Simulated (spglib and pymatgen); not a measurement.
Simulated powder pattern, Co Kα, λ = 1.79026 Å (kinematic, ideal powder, no thermal factors, no anomalous dispersion; the 14 strongest lines at most, above 1 %, up to 2θ = 90°):

| 2θ (°) | I/Imax (%) |
|---|---|
| 32.03 | 47 |
| 33.19 | 20 |
| 34.92 | 100 |
| 39.72 | 81 |
| 39.92 | 27 |
| 40.06 | 24 |
| 47.40 | 27 |
| 47.89 | 28 |
| 58.36 | 16 |
| 58.79 | 17 |
| 63.75 | 12 |
| 64.06 | 14 |
| 69.67 | 18 |
| 78.75 | 14 |

To which candidate does the pattern belong?
A. LaTeCl, Pnma (No. 62), a = 8.0004 Å, b = 4.5380 Å, c = 9.4671 Å, α = β = γ = 90.00°
B. LaSbTe, Pnma (No. 62), a = 19.4652 Å, b = 4.4107 Å, c = 4.4540 Å, α = β = γ = 90.00°
C. LaTeCl, P4/nmm, origin choice 1 (No. 129), a = b = 4.5552 Å, c = 8.3201 Å, α = β = γ = 90.00°
D. Sn(SbTe2)2, R-3m, hexagonal axes (No. 166), a = b = 4.3611 Å, c = 42.6653 Å, α = β = 90.00°, γ = 120.00°

B, LaSbTe, Pnma (No. 62), a = 19.4652 Å, b = 4.4107 Å, c = 4.4540 Å, α = β = γ = 90.00°

Other candidates: LaTeCl, DFT-relaxed, Materials Project mp-1018752; LaTeCl, DFT-relaxed, Materials Project mp-1103189; Sn(SbTe2)2, DFT-relaxed, Materials Project mp-27947.

Structure: Materials Project mp-1185210, relaxed with DFT. (spglib and pymatgen; tolerance 0.01 Å.)
